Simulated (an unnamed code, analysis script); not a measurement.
Entries from a set of simulations; values are calculated unless marked as measured.

```
Free-standing square Rh monolayer, spacing 3.069 Å: E(q) by the generalised Bloc
1.0
     3.06900    0.00000    0.00000
     0.00000    3.06900    0.00000
     0.00000    0.00000   14.00000
Rh
1
Direct
  0.00000 0.00000 0.50000
# method: PBE, PAW set soft_1; spin spirals by the generalised Bloch theorem, no spin–orbit coupling (and 2 further levels or steps)
# program: the unnamed code and analysis script 1
# settings of one run: cutoff 420 eV, 20×20×1 k-mesh, Fermi-Dirac occupations, smearing width 0.1 eV, cone angle 90 °, wavevectors 13, starting moments 1.58 μB
# notes: No spin model is given, since the moments change too much along the path. The cell was taken as built, with atoms unrelaxed. In doubt: the program’s search for lower states was switched off, so a lower magnetic state than those reached may exist.
# lowest point of the path: q = 0
# highest point: 145 meV a magnetic atom
```

Measured cost of this study's runs, whether or not they are used above (unnamed code, Rh, 1 atom, cutoff 420 eV), on shared hosts:

| run | level | k-mesh | hardware | runs | wall time |
| --- | --- | --- | --- | --- | --- |
| SCF | PBE, spin-polarised | 6×6×1 | 4 threads of Arm Neoverse V1 | 1 | 1.2 s |
| SCF, from a saved state | PBE, spin-polarised | 18×18×1 | 4 threads of Arm Neoverse V1 | 1 | 2.9 s |
| SCF, from a saved state | PBE, spin spiral | 20×20×1 | 1 thread of Arm Neoverse V1 | 13 | 31 s to 3.3 min each |

Each time is that of one step. Some steps read the files of earlier runs, which need not all be listed here.

[Logs and program files are shortened in this print: banners, set-up blocks, solver, clock and traceback lines can be left out without a mark of their own.]

[Logs are printed without paths, hosts, clocks, repeated set-up lines and the standing remarks that a program may print on its own settings, such as how far it seeks lower states.]

[Hosts, paths, dates, database ids (printed as entryN), source tags and the programs' standing remarks are cut or masked in the printed files.]
